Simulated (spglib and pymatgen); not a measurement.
## Cs$_{2}$MoO$_{4}$ in Pnma

Space group Pnma (No. 62); a = 8.5367 Å, b = 6.5383 Å, c = 11.6064 Å, α = β = γ = 90.00°

| atom | site | symmetry | x | y | z |
|---|---|---|---|---|---|
| Cs | 4c | .m. | 0.1707 | 0.2500 | 0.0845 |
| Cs | 4c | .m. | 0.0098 | 0.7500 | 0.2937 |
| Mo | 4c | .m. | 0.2258 | 0.2500 | 0.4210 |
| O | 4c | .m. | 0.0192 | 0.2500 | 0.4188 |
| O | 4c | .m. | 0.2053 | 0.7500 | 0.0653 |
| O | 8d | 1 | 0.2971 | 0.0282 | 0.3510 |

Problem. Expand the sites to the full conventional cell.

Solution. 28 atoms, in fractional coordinates:

| atom | x | y | z |
|---|---|---|---|
| Cs | 0.1707 | 0.2500 | 0.0845 |
| Cs | 0.3293 | 0.7500 | 0.5845 |
| Cs | 0.6707 | 0.2500 | 0.4155 |
| Cs | 0.8293 | 0.7500 | 0.9155 |
| Cs | 0.0098 | 0.7500 | 0.2937 |
| Cs | 0.4902 | 0.2500 | 0.7937 |
| Cs | 0.5098 | 0.7500 | 0.2063 |
| Cs | 0.9902 | 0.2500 | 0.7063 |
| Mo | 0.2258 | 0.2500 | 0.4210 |
| Mo | 0.2742 | 0.7500 | 0.9210 |
| Mo | 0.7258 | 0.2500 | 0.0790 |
| Mo | 0.7742 | 0.7500 | 0.5790 |
| O | 0.0192 | 0.2500 | 0.4188 |
| O | 0.4808 | 0.7500 | 0.9188 |
| O | 0.5192 | 0.2500 | 0.0812 |
| O | 0.9808 | 0.7500 | 0.5812 |
| O | 0.2053 | 0.7500 | 0.0653 |
| O | 0.2947 | 0.2500 | 0.5653 |
| O | 0.7053 | 0.7500 | 0.4347 |
| O | 0.7947 | 0.2500 | 0.9347 |
| O | 0.2029 | 0.5282 | 0.8510 |
| O | 0.2029 | 0.9718 | 0.8510 |
| O | 0.2971 | 0.0282 | 0.3510 |
| O | 0.2971 | 0.4718 | 0.3510 |
| O | 0.7029 | 0.5282 | 0.6490 |
| O | 0.7029 | 0.9718 | 0.6490 |
| O | 0.7971 | 0.0282 | 0.1490 |
| O | 0.7971 | 0.4718 | 0.1490 |

Structure: Materials Project mp-1194312, relaxed with DFT. Analysis: spglib and pymatgen, 0.01 Å.
